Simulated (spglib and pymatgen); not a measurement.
KSnI3: orthorhombic, a = 10.4488 Å, b = 4.7082 Å, c = 16.9976 Å, α = 90.00°, β = 90.00°, γ = 90.00°.

Q: Compute d for (213) and (3 0 -1) and their interplanar angle.

A: d(213) = 2.976 Å, d(3 0 -1) = 3.412 Å, angle between normals 63.1°; both lie in the zone [-1 11 -3].

Q: Give the spacings of the planes (1 1 -2) and (1 2 -1) and the angle between them.

A: d(1 1 -2) = 3.832 Å, d(1 2 -1) = 2.276 Å, angle between normals 22.0°; both lie in the zone [3 -1 1].

Q: Give the spacings of the planes (3 1 -1) and (1 -1 0) and the angle between them.

A: d(3 1 -1) = 2.763 Å, d(1 -1 0) = 4.293 Å, angle between normals 102.1°; both lie in the zone [-1 -1 -4].

Coordinates from mp-1097015 of the Materials Project (computed, not measured). Analysis: spglib and pymatgen, 0.01 Å.
